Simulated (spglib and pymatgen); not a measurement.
Total pair distribution g(r) of the ideal crystal, all pairs weighted alike, broadened by a Gaussian of σ = 0.08 Å:

```
r (Å) | g(r)
      2.2 |  0.00
      2.3 | # 0.13
      2.4 | ###### 1.39
      2.5 | ###################### 4.94
      2.6 | ############################## 6.86
      2.7 | ############### 3.49
      2.8 | ### 0.67
      2.9 |  0.05
      3.0 |  0.00
      3.1 |  0.00
      3.2 |  0.00
      3.3 |  0.00
      3.4 |  0.07
      3.5 | ### 0.60
      3.6 | ###### 1.45
      3.7 | ###### 1.45
      3.8 | ### 0.70
      3.9 |  0.11
      4.0 |  0.04
      4.1 | # 0.17
      4.2 | # 0.31
      4.3 | #### 0.90
      4.4 | ############# 2.88
      4.5 | ################# 3.85
      4.6 | ######### 1.97
      4.7 | ## 0.36
      4.8 | ## 0.46
      4.9 | ##### 1.19
      5.0 | ###### 1.27
      5.1 | ##### 1.24
      5.2 | ###### 1.32
      5.3 | ## 0.52
      5.4 |  0.07
      5.5 |  0.04
      5.6 | # 0.33
      5.7 | ##### 1.19
      5.8 | ######## 1.94
      5.9 | ##### 1.04
      6.0 | ## 0.37
```

Problem. Which structure gives this pair distribution?
(A) ZrTi2Ni9, R3m, hexagonal axes (No. 160), a = b = 5.1890 Å, c = 18.9348 Å, α = β = 90.00°, γ = 120.00°
(B) ZrTiB4, P6/mmm (No. 191), a = b = 3.0971 Å, c = 6.7945 Å, α = β = 90.00°, γ = 120.00°
(C) ZrTiFe4, P-3m1 (No. 164), a = b = 4.9119 Å, c = 7.9367 Å, α = β = 90.00°, γ = 120.00°
(D) Zr4FeNi, I422 (No. 97), a = b = 6.3715 Å, c = 5.4952 Å, α = β = γ = 90.00°

Solution. A, ZrTi2Ni9, R3m, hexagonal axes (No. 160), a = b = 5.1890 Å, c = 18.9348 Å, α = β = 90.00°, γ = 120.00°

Other candidates: ZrTiFe4, DFT-relaxed, Materials Project mp-1215291; ZrTiB4, DFT-relaxed, Materials Project mp-1215178; Zr4FeNi, DFT-relaxed, Materials Project mp-1215366.

The structure is the DFT-relaxed one (GGA, GGA+U or r2SCAN) of Materials Project entry mp-1215266. Worked out with spglib and pymatgen to 0.01 Å.
